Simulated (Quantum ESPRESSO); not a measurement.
Quantum ESPRESSO run on ZrB₂ (P6/mmm, 3 atoms in the cell): zone-centre phonon calculation.

Level of theory: PBE, PSlibrary ultrasoft (PBE) pseudopotentials (plane waves; Quantum ESPRESSO).

```yaml
crystal:
  lattice:
    - [1.59292, -2.75903, 0.00000]
    - [1.59292, 2.75903, 0.00000]
    - [0.00000, 0.00000, 3.54765]
  atoms:
    - { symbol: Zr, position: [0.00000, 0.00000, 0.00000] }
    - { symbol: B, position: [0.33333, 0.66667, 0.50000] }
    - { symbol: B, position: [0.66667, 0.33333, 0.50000] }
```

Reference input (self-consistent single point, DFT, PBE, plane waves, PSlibrary ultrasoft (PBE) pseudopotentials): ecutwfc = 55 Ry; ecutrho = 385 Ry; occupations = smearing; smearing = fermi-dirac; degauss = 0.0073499 Ry; potentials = {Zr: Zr.pbe-spn-rrkjus_psl.1.0.0.UPF, B: B.pbe-n-rrkjus_psl.1.0.0.UPF}; K_POINTS = automatic 7 7 6 0 0 0; conv_thr = 1e-10 Ry; mixing_beta = 0.3. This run's input differs from it in these lines:

```diff
@@ -12,4 +12,4 @@
  ntyp = 2,
- ecutwfc = 55,
- ecutrho = 385,
+ ecutwfc = 38,
+ ecutrho = 266,
  occupations = 'smearing',
```

Step 2 (ph.x):

```fortran
phonons at the zone centre
&inputph
 prefix = 'ZrB2',
 outdir = './tmp/',
 tr2_ph = 1.0d-14,
 fildyn = 'dyn.G',
/
0.0 0.0 0.0
```

Step 3 (dynmat.x):

```fortran
&input
 fildyn = 'dyn.G',
 asr = 'simple',
/
```

Log, with long lists cut:

Output of step 1:

```
     Self-consistent Calculation

     iteration #  1     ecut=    38.00 Ry     beta= 0.30

     total energy              =    -112.22192573 Ry
     estimated scf accuracy    <       0.25297839 Ry

     iteration #  2     ecut=    38.00 Ry     beta= 0.30

     total energy              =    -112.24426822 Ry
     estimated scf accuracy    <       0.02091560 Ry

     iteration #  3     ecut=    38.00 Ry     beta= 0.30

     total energy              =    -112.24998812 Ry
     estimated scf accuracy    <       0.00376024 Ry

   [... 6 blocks of this kind left out ...]

     iteration # 10     ecut=    38.00 Ry     beta= 0.30

     total energy              =    -112.25112602 Ry
     estimated scf accuracy    <          4.7E-10 Ry

     iteration # 11     ecut=    38.00 Ry     beta= 0.30
     End of self-consistent calculation

     the Fermi energy is    15.4670 ev

!    total energy              =    -112.25112606 Ry
     estimated scf accuracy    <          3.4E-11 Ry
     smearing contrib. (-TS)   =      -0.00091469 Ry
     internal energy E=F+TS    =    -112.25021137 Ry

     convergence has been achieved in  11 iterations

     Forces acting on atoms (cartesian axes, Ry/au):

     atom    1 type  1   force =     0.00000000    0.00000000    0.00000000
   [... zero for the other atoms too ...]

     Total force =     0.000000     Total SCF correction =     0.000000

          total   stress  (Ry/bohr**3)                   (kbar)     P=      -34.23
  -0.00025472   0.00000000   0.00000000          -37.47        0.00        0.00
   0.00000000  -0.00025472   0.00000000            0.00      -37.47        0.00
   0.00000000   0.00000000  -0.00018860            0.00        0.00      -27.74

   JOB DONE.
```

Output of step 2:

```
     Reading xml data from directory:

     ./tmp/ZrB2.save/
     file Zr.pbe-spn-rrkjus_psl.1.0.0.UPF: wavefunction(s)  4S renormalized
     file B.pbe-n-rrkjus_psl.1.0.0.UPF: wavefunction(s)  2S renormalized

     G-vector sticks info
     --------------------
     sticks:   dense  smooth     PW     G-vecs:    dense   smooth      PW
     Sum         673     379    121                15419     6645    1167

     Reading collected, re-writing distributed wavefunctions in ./tmp/

     Number and degeneracy of irreps per q-point
       N         xq(1)         xq(2)         xq(3)   N irreps
Eigenvectors exchange needed    1    2
Eigenvectors exchange needed    1    3
       1   0.000000000   0.000000000   0.000000000       5
        3   1   1   2   2

   [... lines left out ...]
     Q(r) pseudized with 0 coefficients

     Mode symmetry, D_6h(6/mmm) point group:

     Atomic displacements:
     There are    5 irreducible representations

     Representation     1      3 modes -  To be done

     Representation     2      1 modes -  To be done

     Representation     3      1 modes -  To be done

     Representation     4      2 modes -  To be done

     Representation     5      2 modes -  To be done

     Alpha used in Ewald sum =   2.6000
     Representation #   1 modes #   1   2   3

     Self-consistent Calculation

      iter #   1   av.it.:   4.6
      thresh= 1.000E-02 alpha_mix =  0.700 |ddv_scf|^2 =  7.796E-08

      iter #   2   av.it.:  10.0
      thresh= 2.792E-05 alpha_mix =  0.700 |ddv_scf|^2 =  2.675E-09

   [... 2 blocks of this kind left out ...]

      iter #   5   av.it.:   9.9
      thresh= 3.941E-08 alpha_mix =  0.700 |ddv_scf|^2 =  2.223E-15
     End of self-consistent calculation

     Convergence has been achieved

     Representation #   2 mode #   4

     Self-consistent Calculation

      iter #   1   av.it.:   6.8
      thresh= 1.000E-02 alpha_mix =  0.700 |ddv_scf|^2 =  5.189E-05

      iter #   2   av.it.:   9.0
      thresh= 7.204E-04 alpha_mix =  0.700 |ddv_scf|^2 =  1.845E-05

   [... 3 blocks of this kind left out ...]

      iter #   6   av.it.:   9.2
      thresh= 1.553E-07 alpha_mix =  0.700 |ddv_scf|^2 =  6.826E-15

     End of self-consistent calculation

     Convergence has been achieved

   [... 2 blocks of this kind left out ...]

     Representation #   5 modes #   8   9

     Self-consistent Calculation

      iter #   1   av.it.:   6.8
      thresh= 1.000E-02 alpha_mix =  0.700 |ddv_scf|^2 =  3.761E-06

      iter #   2   av.it.:  10.6
   [... lines left out ...]
 **************************************************************************

     Mode symmetry, D_6h(6/mmm) point group:

     freq (   1-   2) =         25.6  [cm-1]   --> E_1u            I
     freq (   3-   3) =         33.6  [cm-1]   --> A_2u            I
     freq (   4-   5) =        444.3  [cm-1]   --> E_1u            I
     freq (   6-   6) =        458.7  [cm-1]   --> A_2u            I
     freq (   7-   7) =        534.6  [cm-1]   --> B_1g
     freq (   8-   9) =        745.0  [cm-1]   --> E_2g            R
   JOB DONE.
```

Output of step 3:

```
     diagonalizing the dynamical matrix ...

 q =      0.00000000     0.00000000     0.00000000
 **************************************************************************
     freq (    1) =      -0.000000 [THz] =      -0.000012 [cm-1]
 ( -0.041735   0.000000     0.574365   0.000000     0.041184   0.000000   )
 ( -0.041735   0.000000     0.574365   0.000000     0.041184   0.000000   )
 ( -0.041735   0.000000     0.574365   0.000000     0.041184   0.000000   )
     freq (    2) =       0.000000 [THz] =       0.000002 [cm-1]
 (  0.575834   0.000000     0.041816   0.000000     0.000353   0.000000   )
 (  0.575834   0.000000     0.041816   0.000000     0.000353   0.000000   )
 (  0.575834   0.000000     0.041816   0.000000     0.000353   0.000000   )
     freq (    3) =       0.000000 [THz] =       0.000011 [cm-1]
 (  0.002632  -0.000000    -0.041101   0.000000     0.575879  -0.000000   )
 (  0.002632  -0.000000    -0.041101   0.000000     0.575879  -0.000000   )
 (  0.002632  -0.000000    -0.041101   0.000000     0.575879  -0.000000   )
     freq (    4) =
     Polarizability (A^3 units)
     multiply by 1.000000 for Clausius-Mossotti correction
         0.000000    0.000000    0.000000
         0.000000    0.000000    0.000000
         0.000000    0.000000    0.000000

     IR activities are in (D/A)^2/amu units

# mode   [cm-1]    [THz]      IR
    1     -0.00   -0.0000    0.0000
    2      0.00    0.0000    0.0000
    3      0.00    0.0000    0.0000
   [... 6 lines left out ...]

   JOB DONE.
cm-1]
 ( -0.000000   0.000000     0.000000   0.000000    -0.000000   0.000000   )
 (  0.000000   0.000000    -0.000000   0.000000    -0.707107   0.000000   )
 (  0.000000   0.000000    -0.000000   0.000000     0.707107   0.000000   )
     freq (    8) =      22.264022 [THz] =     742.647824 [cm-1]
 ( -0.000000   0.000000     0.000000   0.000000    -0.000000   0.000000   )
 (  0.080956   0.000000    -0.702457   0.000000     0.000000   0.000000   )
 ( -0.080956   0.000000     0.702457   0.000000     0.000000   0.000000   )
     freq (    9) =      22.264022 [THz] =     742.647824 [cm-1]
 ( -0.000000   0.000000    -0.000000   0.000000    -0.000000   0.000000   )
 (  0.702457   0.000000     0.080956   0.000000     0.000000   0.000000   )
 ( -0.702457   0.000000    -0.080956   0.000000    -0.000000   0.000000   )
 **************************************************************************
```

The run converged in 11 iterations. 

Summary of the result:
* **Free energy E − TS**: -1527.2544 eV
* **Fermi level (on the code's own zero)**: 15.47 eV
* **Pressure**: -3.42 GPa
* **Zone-centre frequencies (cm⁻¹; negative means imaginary)**: 0, 0, 0, 441, 441, 453, 529, 743, 743

The starting cell has typed, rounded lattice constants, without a prior relaxation at this level. Its lattice was rescaled by up to half a per cent.
